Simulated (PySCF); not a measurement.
Vertical excitations of a molecule C3H3BrF2 from TDDFT-ωB97X/def2-SVPD in PySCF, as energy in eV (oscillator strength): 5.59 (0.000), 6.88 (0.044), 7.05 (0.479), 7.13 (0.004), 7.43 (0.000), 7.97 (0.005), 8.15 (0.000), 8.38 (0.030), 8.81 (0.007), 8.93 (0.022). Lowest triplet (TDA): 4.19 eV. The structure is a stationary point at B3LYP-D3(BJ)/def2-SVP. The values are those of a single conformer.

Identify the compound among the candidates.
(A) F[C@@H]1[C@H](F)[C@H]1Br
(B) C/C(F)=C(\F)Br
(C) F[C@H]1C[C@]1(F)Br
(D) FC(F)/C=C\Br

B, C/C(F)=C(\F)Br
